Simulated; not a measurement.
## One base run on Rb3Br2Cl (I4/mmm, 6 atoms in the cell) and variants with one or two settings moved

```yaml
crystal:
  lattice:
    - [-2.37296, 2.37296, 10.04467]
    - [2.37296, -2.37296, 10.04467]
    - [2.37296, 2.37296, -10.04467]
  atoms:
    - { symbol: Rb, position: [0.66364, 0.66364, 0.00000] }
    - { symbol: Rb, position: [0.33636, 0.33636, 0.00000] }
    - { symbol: Rb, position: [0.00000, 0.00000, 0.00000] }
    - { symbol: Br, position: [0.83310, 0.83310, 0.00000] }
    - { symbol: Br, position: [0.16690, 0.16690, 0.00000] }
    - { symbol: Cl, position: [0.50000, 0.50000, 0.00000] }
```

Base run A: PBE0, self-consistent single point.

Its settings: basis.ecutwfc = 420 eV; kpoints.mp_grid.grid = 3 3 3; hamiltonian.xc = pbe0; hamiltonian.pseudopotentials = {kind: paw}, with the files named one by one; scf.occupations.method = fixed.

The starting cell comes from a database of computed structures (which also holds hypothetical and non-ambient phases and stackings), without a prior relaxation at this level. Its lattice was rescaled by a random factor within 2.5 % of one. The program's pressure includes its estimate of the finite-basis (Pulay) stress.

ΔF is the free energy per atom less that of run A. A dash stands where there is no value to compare (another energy zero or no entropy term, no result, no spin, no clean gap, or a mesh too coarse for one). Total energies depend on the potentials, the functional and any Hubbard or dispersion term, so they are compared only between runs that share all of them.

Runs:
- B: hamiltonian.xc: pbe0 → pbesol; hamiltonian.pseudopotentials: {kind: paw}, with the files named one by one → {kind: paw} (the program's default PAW files) [PBEsol]
- C: hamiltonian.xc: pbe0 → hse06 [HSE06]
- D: scf.convergence.dr2_threshold: default (1e-07 eV) → 1e-05 eV
- E: scf.mixing.algorithm: default (the program chose MSR1) → broyden; scf.mixing.beta: default → 0.1
- F: scf.mixing.algorithm: default (the program chose MSR1) → broyden
- G: scf.exx.singularity: default → gygi_baldereschi

```
run  ΔF (meV/atom)  pressure (GPa)  largest force (eV/Å)  gap on the mesh (eV)
---  -------------  --------------  --------------------  --------------------
A             0.00            1.18                 0.027                 6.441
B                –            0.31                 0.025                 4.390
C                –            1.21                 0.027                 5.719
D             0.00            1.18                 0.027                 6.441
E             0.00            1.18                 0.027                 6.441
F             0.00            1.18                 0.027                 6.441
G                –            1.15                 0.027                 6.454
```

Run C against A: The pressure hardly changes (1.18 to 1.21 GPa), the largest force stays at 0.027 eV/Å and the gap on the mesh goes from 6.441 to 5.719 eV.

Run B against A: The pressure goes from 1.18 to 0.31 GPa, the largest force moves little (0.027 to 0.025 eV/Å) and the gap on the mesh goes from 6.441 to 4.390 eV.

Keys are those of the program.
